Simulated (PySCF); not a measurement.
C2H5BFNO, SMILES B1(N)[C@H](CO1)F.

The structure is a stationary point at B3LYP-D3(BJ)/def2-SVP. The structure was generated by enumeration; whether it is a known compound was not checked. One conformer was computed; it need not be the lowest.

Two levels are set side by side: PBE/def2-TZVP (PySCF) and M06-2X/def2-TZVP (PySCF). Same geometry, gas phase. Differences are taken from unrounded values.

```
quantity                     M06-2X
---------------------------  ------
orbital gap (eV)              10.69
highest occupied level (eV)   -9.35
lowest empty level (eV)        1.34
dipole moment (D)              1.63
mean polarisability (bohr³)    45.9
```

**Question.** What does PBE give, and how far is it from M06-2X? (Estimate from the structure and the level; the computed values follow.)

**Answer.** 
| quantity | PBE | PBE minus M06-2X |
|---|---|---|
| orbital gap (eV) | 6.02 | -4.67 |
| highest occupied level (eV) | -6.38 | 2.97 |
| lowest empty level (eV) | -0.36 | -1.70 |
| dipole moment (D) | 1.63 | 0.01 |
| mean polarisability (bohr³) | 48.7 | 2.8 |

Without exact exchange PBE keeps part of each electron's self-repulsion, which lifts occupied levels and narrows the gap. Loosely held outer electrons make PBE densities more polarisable. Differences between two approximate levels are no errors against the true value.

Rough cost on one machine, each run with all the roots and properties that it gave: M06-2X against PBE about 3 times.
